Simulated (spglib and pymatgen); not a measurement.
## LuGe2: a form to analyse

The cell below is in an arbitrary setting: basis, origin, orientation and order of atoms are not standard.

```
CELL_PARAMETERS angstrom
      1.96230    -7.97016     3.83840
      1.96230     7.97016     0.00000
      1.96230     7.97016     3.83840
ATOMIC_POSITIONS crystal
  Ge 0.75134 0.49556 0.09234
  Ge 0.94503 0.99556 0.39865
  Ge 0.45529 0.49556 0.38839
  Ge 0.64898 0.99556 0.69470
  Lu 0.30579 0.99556 0.03789
  Lu 0.09453 0.49556 0.74915
```

Determine the space group and list the independent atoms.

Orthorhombic, point group mmm, Pearson symbol oS12; the primitive cell holds 6 atoms. Sites, in one of the equivalent choices of origin:

Space group Cmcm (No. 63); a = 3.925 Å, b = 15.940 Å, c = 3.838 Å, α = 90.00°, β = 90.00°, γ = 90.00°

```json
[
 {"atom": "Lu", "site": "4c", "symmetry": "m2m", "x": "0.0000", "y": "0.1056", "z": "0.2500"},
 {"atom": "Ge", "site": "4c", "symmetry": "m2m", "x": "0.0000", "y": "0.7449", "z": "0.2500"},
 {"atom": "Ge", "site": "4c", "symmetry": "m2m", "x": "0.0000", "y": "0.4488", "z": "0.2500"}
]
```

Structure: Materials Project mp-973906, relaxed with DFT. (spglib and pymatgen; tolerance 0.01 Å.)
